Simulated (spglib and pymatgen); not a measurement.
Space group Amm2 (No. 38); a = 4.084 Å, b = 4.050 Å, c = 21.296 Å, α = β = γ = 90.00°

| atom | site | symmetry | x | y | z |
|---|---|---|---|---|---|
| Er | 2a | mm2 | 0.0000 | 0.0000 | 0.9950 |
| Er | 2a | mm2 | 0.0000 | 0.0000 | 0.3312 |
| Cu | 2b | mm2 | 0.5000 | 0.5000 | 0.2759 |
| Ge | 2a | mm2 | 0.0000 | 0.0000 | 0.7147 |
| Ge | 2a | mm2 | 0.0000 | 0.0000 | 0.5976 |
| Ge | 2b | mm2 | 0.5000 | 0.5000 | 0.9582 |
| Ge | 2b | mm2 | 0.5000 | 0.5000 | 0.3846 |
| Ge | 2b | mm2 | 0.5000 | 0.5000 | 0.5969 |
| Ge | 2b | mm2 | 0.5000 | 0.5000 | 0.7149 |

All Ge atoms are moved by 0.15 Å along [100], the rest is kept.

Task: What space group results, and how do the sites split?

Result: Monoclinic, point group m (order 2, from 4), Pearson symbol mS18. (No energy is implied.) Sites in one of the equivalent settings:

Space group Cm (No. 8); a = 21.2959 Å, b = 4.0502 Å, c = 4.0838 Å, α = 90.00°, β = 90.00°, γ = 90.00°

```
atom  site  symmetry       x       y       z
----  ----  --------  ------  ------  ------
Er      2a         m  0.9950  0.0000  0.0000
Er      2a         m  0.3312  0.0000  0.0000
Cu      2a         m  0.2759  0.5000  0.5000
Ge      2a         m  0.2147  0.5000  0.9633
Ge      2a         m  0.0976  0.5000  0.9633
Ge      2a         m  0.4582  0.0000  0.4633
Ge      2a         m  0.3846  0.5000  0.4633
Ge      2a         m  0.0969  0.0000  0.4633
Ge      2a         m  0.2149  0.0000  0.4633
```

The structure is the DFT-relaxed one (GGA, GGA+U or r2SCAN) of Materials Project entry mp-1080743. Analysis: spglib and pymatgen, 0.01 Å.
